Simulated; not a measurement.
DFT, PBE, plane waves, the program's default PAW files: GeMo3, supercell, atoms displaced (from the phase in space group 223, mp-494) (Ge2Mo6), 8 atoms. Basis and mesh were picked for this test and aren't claimed converged.

```yaml
cell: 4.94, 4.94, 4.94 Å; 90, 90, 90°
distance_to_the_nearest_atom: 2.40 to 2.69 Å
task: single point
k mesh: 6×6×6
hamiltonian.xc: pbe
kind_of_files: paw
scf.occupations.method: fermi_dirac
scf.occupations.width: 0.05 eV
output.forces: true
binding of workers (--pin): off
k-point pools (--kpoint-pools): 1
memory maximum (--max-ram): 8GiB
accuracy: medium (default)
basis.precision: auto (default)
basis.xc_grid: 2 (default)
scf.eigensolver.kind: auto (default)
scf.mixing.algorithm: auto (default)
scf.mixing.preconditioner: auto (default)
scf.convergence.dr2_threshold: 1.20551e-07 (default)
scf.lower_state_search: light (default)
k-points after symmetry: 112
bands_at_the_start: 65
electrons: 112
plane waves at Γ: 2373
cutoff (eV): 420
FFT grid: 36×36×36
symmetry_operations: 1
```

One run each. The counts of a restarted run leave out the earlier run.

All on 4 threads. Base settings, kept where nothing else is said: earlier_run = none (default) (scf.initial_density.chi_scale, scf.initial_density.normalization, checkpoint.read, checkpoint.density_extrapolation, kpoints.initial_grid not set). The settings tried:
- kpoints.initial_grid = auto
- checkpoint.read = first.ck, earlier_run = first_atom_moved_ang=0.03 orbitals_saved=false
- checkpoint.read = first.ck, earlier_run = first_atom_moved_ang=0.3 orbitals_saved=false
- checkpoint.read = first.ck, earlier_run = first_atom_moved_ang=0 orbitals_saved=false scf.convergence.dr2_threshold=0.001
- checkpoint.read = first.ck, earlier_run = first_atom_moved_ang=0 orbitals_saved=true scf.convergence.dr2_threshold=0.001
- checkpoint.read = first.ck, earlier_run = first_atom_moved_ang=0.03 orbitals_saved=true, checkpoint.density_extrapolation = none
- checkpoint.read = first.ck, earlier_run = first_atom_moved_ang=0.1 orbitals_saved=false, checkpoint.density_extrapolation = none
- checkpoint.read = first.ck, earlier_run = first_atom_moved_ang=0 orbitals_saved=false hamiltonian.xc=lda
- checkpoint.read = first.ck, earlier_run = first_atom_moved_ang=0.1 orbitals_saved=false, checkpoint.density_extrapolation = follow_atoms
- scf.initial_density.chi_scale = 0, scf.initial_density.normalization = cell
- checkpoint.read = first.ck, earlier_run = first_atom_moved_ang=0.1 orbitals_saved=false
- checkpoint.read = first.ck, earlier_run = first_atom_moved_ang=0 orbitals_saved=false kpoints.mp_grid.grid=3×3×3
- the base settings
- scf.initial_density.chi_scale = 0.1

Q: Which settings need the fewest SCF iterations (all cycles of the run, searches included), which the most, and do any fail to converge?

A: Fewest SCF iterations (all cycles of the run, searches included): checkpoint.read = first.ck, earlier_run = first_atom_moved_ang=0 orbitals_saved=false scf.convergence.dr2_threshold=0.001 (2); checkpoint.read = first.ck, earlier_run = first_atom_moved_ang=0 orbitals_saved=true scf.convergence.dr2_threshold=0.001 (2). Most among those that reach the base run's result: kpoints.initial_grid = auto (12); checkpoint.read = first.ck, earlier_run = first_atom_moved_ang=0.1 orbitals_saved=false, checkpoint.density_extrapolation = none (10). All converged.

```json
[
 {"setting": "checkpoint.read = first.ck, earlier_run = first_atom_moved_ang=0 orbitals_saved=false scf.convergence.dr2_threshold=0.001", "SCF iterations (all cycles of the run, searches included)": "2", "applications of H to a band": "67449", "end": "converged"},
 {"setting": "checkpoint.read = first.ck, earlier_run = first_atom_moved_ang=0 orbitals_saved=true scf.convergence.dr2_threshold=0.001", "SCF iterations (all cycles of the run, searches included)": "2", "applications of H to a band": "45465", "end": "converged"},
 {"setting": "the base settings", "SCF iterations (all cycles of the run, searches included)": "6", "applications of H to a band": "93582", "end": "converged"},
 {"setting": "checkpoint.read = first.ck, earlier_run = first_atom_moved_ang=0.03 orbitals_saved=false", "SCF iterations (all cycles of the run, searches included)": "6", "applications of H to a band": "102406", "end": "converged"},
 {"setting": "checkpoint.read = first.ck, earlier_run = first_atom_moved_ang=0 orbitals_saved=false hamiltonian.xc=lda", "SCF iterations (all cycles of the run, searches included)": "6", "applications of H to a band": "99530", "end": "converged"},
 {"setting": "checkpoint.read = first.ck, earlier_run = first_atom_moved_ang=0 orbitals_saved=false kpoints.mp_grid.grid=3×3×3", "SCF iterations (all cycles of the run, searches included)": "6", "applications of H to a band": "101090", "end": "converged"},
 {"setting": "checkpoint.read = first.ck, earlier_run = first_atom_moved_ang=0.1 orbitals_saved=false", "SCF iterations (all cycles of the run, searches included)": "7", "applications of H to a band": "106143", "end": "converged"},
 {"setting": "checkpoint.read = first.ck, earlier_run = first_atom_moved_ang=0.1 orbitals_saved=false, checkpoint.density_extrapolation = follow_atoms", "SCF iterations (all cycles of the run, searches included)": "7", "applications of H to a band": "106143", "end": "converged"},
 {"setting": "scf.initial_density.chi_scale = 0.1", "SCF iterations (all cycles of the run, searches included)": "8", "applications of H to a band": "128412", "end": "converged"},
 {"setting": "scf.initial_density.chi_scale = 0, scf.initial_density.normalization = cell", "SCF iterations (all cycles of the run, searches included)": "8", "applications of H to a band": "122435", "end": "converged"},
 {"setting": "checkpoint.read = first.ck, earlier_run = first_atom_moved_ang=0.3 orbitals_saved=false", "SCF iterations (all cycles of the run, searches included)": "8", "applications of H to a band": "135449", "end": "converged"},
 {"setting": "checkpoint.read = first.ck, earlier_run = first_atom_moved_ang=0.03 orbitals_saved=true, checkpoint.density_extrapolation = none", "SCF iterations (all cycles of the run, searches included)": "8", "applications of H to a band": "124005", "end": "converged"},
 {"setting": "checkpoint.read = first.ck, earlier_run = first_atom_moved_ang=0.1 orbitals_saved=false, checkpoint.density_extrapolation = none", "SCF iterations (all cycles of the run, searches included)": "10", "applications of H to a band": "173352", "end": "converged"},
 {"setting": "kpoints.initial_grid = auto", "SCF iterations (all cycles of the run, searches included)": "12", "applications of H to a band": "112728", "end": "converged"}
]
```

Keys are those of the program.
